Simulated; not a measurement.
HCl5Si2, charge +1, doublet, at a GFN2-xTB geometry (a state made from the parent by changing its charge; the spin is typed, not shown lowest); HF/def2-SVP.

The input:
Input for the program:
```yaml
crystal:
  periodic: [false, false, false]
  atoms:
    - {symbol: Cl, position_ang: [1.79177327, -1.98494557, 0.64278414]}
    - {symbol: Si, position_ang: [1.58922965, -0.26487060, -0.29501279]}
    - {symbol: Cl, position_ang: [2.33530489, 1.32988122, 0.58775980]}
    - {symbol: Si, position_ang: [-1.11758179, 0.17903862, -0.23807419]}
    - {symbol: Cl, position_ang: [-1.51182943, 0.23555507, 1.70289025]}
    - {symbol: Cl, position_ang: [-1.28285280, 1.90810671, -1.18913564]}
    - {symbol: Cl, position_ang: [-1.82382338, -1.39935627, -1.20312081]}
    - {symbol: H, position_ang: [1.75119653, -0.31545246, -1.73680415]}
basis:
  gaussian:
    orbitals: def2-SVP
hamiltonian:
  xc: hf
total_charge: 1
magnetization: {spin_polarized: true, initial_magnetization: 1}
```

What the program printed (banner, timings and long lists left out):

```
Functional definition: HF
1173 factors; integrals over basis functions are off by at most 1.2e-3 eV
mean field evaluation 1: about -78228.7471 eV, gradient 2.0e1 eV
mean field evaluation 2: about -78228.7524 eV, gradient 2.0e1 eV
mean field evaluation 4: about -78231.3626 eV, gradient 2.2e0 eV
mean field evaluation 8: about -78231.4260 eV, gradient 1.6e-3 eV
mean field -78231.42596511 eV, -2874.9518770526 hartree, gradient 2.1e-5 eV, S^2 0.755528; 0 other end points of the search recorded, 0 dependent functions left out
reference -78231.42596511 eV, -2874.9518770526 hartree; 57, 56 occupied and 74, 75 virtual orbitals, 1173 factors
Total energy: -78231.42596511 eV, -2874.9518770526 hartree
```
